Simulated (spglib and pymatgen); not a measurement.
## Sm3W(ClO2)3: a form to analyse

Given:

```
Sm3W(ClO2)3
1.0
    9.27214     0.00000     0.00000
   -4.63607     8.02991     0.00000
    0.00000     0.00000     5.36697
Sm W Cl O
6 2 6 12
Cartesian
 -2.33945   5.50917   4.02523
  6.97552   2.52074   1.34174
  3.33134   0.72856   1.34174
  1.30473   7.30135   4.02523
  1.03472   3.24930   4.02523
  3.60135   4.78061   1.34174
  4.63607   2.67664   4.02523
  0.00000   5.35327   1.34174
  1.99667   0.39396   4.02523
  2.63940   7.63595   1.34174
  0.65716   1.92614   1.34174
  3.97891   6.10377   4.02523
  7.93263   1.53219   4.02523
 -3.29656   6.49772   1.34174
  3.14952   2.92619   2.76426
  1.48655   5.10372   2.60271
 -0.95939   4.19066   0.08077
  5.59546   3.83925   5.28620
  5.16323   1.26447   2.76426
 -0.52716   6.76544   2.60271
  1.48655   5.10372   0.08077
  3.14952   2.92619   5.28620
  5.59546   3.83925   2.76426
 -0.95939   4.19066   2.60271
 -0.52716   6.76544   0.08077
  5.16323   1.26447   5.28620
```

**Question.** Find the space group, the conventional cell and the occupied Wyckoff positions.

**Answer.** Hexagonal, point group 6/m, Pearson symbol hP26; the primitive cell holds 26 atoms. Sites, in one of the equivalent choices of origin:

Space group P6₃/m (No. 176); a = b = 9.272 Å, c = 5.367 Å, α = β = 90.00°, γ = 120.00°

```csv
atom,site,symmetry,x,y,z
Sm,6h,m..,0.4047,0.0907,0.2500
W,2c,-6..,0.3333,0.6667,0.2500
Cl,6h,m..,0.1908,0.2399,0.2500
O,12i,1,0.1575,0.5219,0.0151
```

The structure is the DFT-relaxed one (GGA, GGA+U or r2SCAN) of Materials Project entry mp-1208868. Analysis: spglib and pymatgen, 0.01 Å.
